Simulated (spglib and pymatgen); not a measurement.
Total pair distribution g(r) of the ideal crystal, all pairs weighted alike, broadened by a Gaussian of σ = 0.08 Å:

(r (Å), g(r)): (1.5, 0.00); (1.6, 0.02); (1.7, 0.24); (1.8, 0.82); (1.9, 1.43); (2.0, 2.03); (2.1, 2.09); (2.2, 1.45); (2.3, 0.65); (2.4, 0.19); (2.5, 0.19); (2.6, 0.38); (2.7, 0.75); (2.8, 1.86); (2.9, 2.44); (3.0, 1.61); (3.1, 0.90); (3.2, 0.95); (3.3, 0.87); (3.4, 0.59); (3.5, 0.65); (3.6, 0.92); (3.7, 1.03); (3.8, 1.13); (3.9, 0.97); (4.0, 0.84); (4.1, 1.05); (4.2, 1.12); (4.3, 0.90); (4.4, 0.58); (4.5, 0.78); (4.6, 0.99); (4.7, 0.98); (4.8, 1.06); (4.9, 1.36); (5.0, 1.88); (5.1, 1.66); (5.2, 0.84); (5.3, 0.47); (5.4, 0.50); (5.5, 0.83); (5.6, 1.06); (5.7, 1.26); (5.8, 1.41); (5.9, 1.20); (6.0, 0.87)

Task: To which candidate does the pair distribution belong?
A) K2Ta4O11, R-3c, hexagonal axes (No. 167), a = b = 6.2925 Å, c = 37.0030 Å, α = β = 90.00°, γ = 120.00°
B) Ta2MnO6, Pbcn (No. 60), a = 14.4066 Å, b = 5.7728 Å, c = 5.0885 Å, α = β = γ = 90.00°
C) Ta4Ag2O11, R-3c, hexagonal axes (No. 167), a = b = 6.2168 Å, c = 37.0218 Å, α = β = 90.00°, γ = 120.00°
D) TaMnO4, P2/c (No. 13), a = 4.6424 Å, b = 5.6889 Å, c = 4.9743 Å, α = γ = 90.00°, β = 91.80°

Result: B, Ta2MnO6, Pbcn (No. 60), a = 14.4066 Å, b = 5.7728 Å, c = 5.0885 Å, α = β = γ = 90.00°

Other candidates: Ta4Ag2O11, DFT-relaxed, Materials Project mp-1203398; TaMnO4, DFT-relaxed, Materials Project mp-1208589; K2Ta4O11, DFT-relaxed, Materials Project mp-1195471.

Coordinates from mp-540716 of the Materials Project (computed, not measured). Analysis: spglib and pymatgen, 0.01 Å.
